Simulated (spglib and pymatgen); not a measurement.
# Ho$_{2}$CuTe$_{2}$(SO$_{7}$)$_{2}$ in P-1

Space group P-1 (No. 2); a = 5.2005 Å, b = 7.9387 Å, c = 8.1923 Å, α = 62.34°, β = 74.17°, γ = 85.30°

```tsv
atom	site	symmetry	x	y	z
Ho	2i	1	0.0736	0.2516	0.0179
Cu	1b	-1	0.0000	0.0000	0.5000
Te	2i	1	0.5107	0.2720	0.3446
S	2i	1	0.2517	0.7479	0.2505
O	2i	1	0.1358	0.5868	0.2417
O	2i	1	0.1407	0.7480	0.4356
O	2i	1	0.5478	0.7362	0.2138
O	2i	1	0.1757	0.9225	0.0920
O	2i	1	0.7513	0.4392	0.1082
O	2i	1	0.2708	0.1876	0.2537
O	2i	1	0.7507	0.0722	0.3412
```

Task: Generate every atomic position in the conventional cell.

Result: 21 atoms, in fractional coordinates:

| atom | x | y | z |
|---|---|---|---|
| Ho | 0.0736 | 0.2516 | 0.0179 |
| Ho | 0.9264 | 0.7484 | 0.9821 |
| Cu | 0.0000 | 0.0000 | 0.5000 |
| Te | 0.4893 | 0.7280 | 0.6554 |
| Te | 0.5107 | 0.2720 | 0.3446 |
| S | 0.2517 | 0.7479 | 0.2505 |
| S | 0.7483 | 0.2521 | 0.7495 |
| O | 0.1358 | 0.5868 | 0.2417 |
| O | 0.8642 | 0.4132 | 0.7583 |
| O | 0.1407 | 0.7480 | 0.4356 |
| O | 0.8593 | 0.2520 | 0.5644 |
| O | 0.4522 | 0.2638 | 0.7862 |
| O | 0.5478 | 0.7362 | 0.2138 |
| O | 0.1757 | 0.9225 | 0.0920 |
| O | 0.8243 | 0.0775 | 0.9080 |
| O | 0.2487 | 0.5608 | 0.8918 |
| O | 0.7513 | 0.4392 | 0.1082 |
| O | 0.2708 | 0.1876 | 0.2537 |
| O | 0.7292 | 0.8124 | 0.7463 |
| O | 0.2493 | 0.9278 | 0.6588 |
| O | 0.7507 | 0.0722 | 0.3412 |

The structure is the DFT-relaxed one (GGA, GGA+U or r2SCAN) of Materials Project entry mp-1190440. (spglib and pymatgen; tolerance 0.01 Å.)
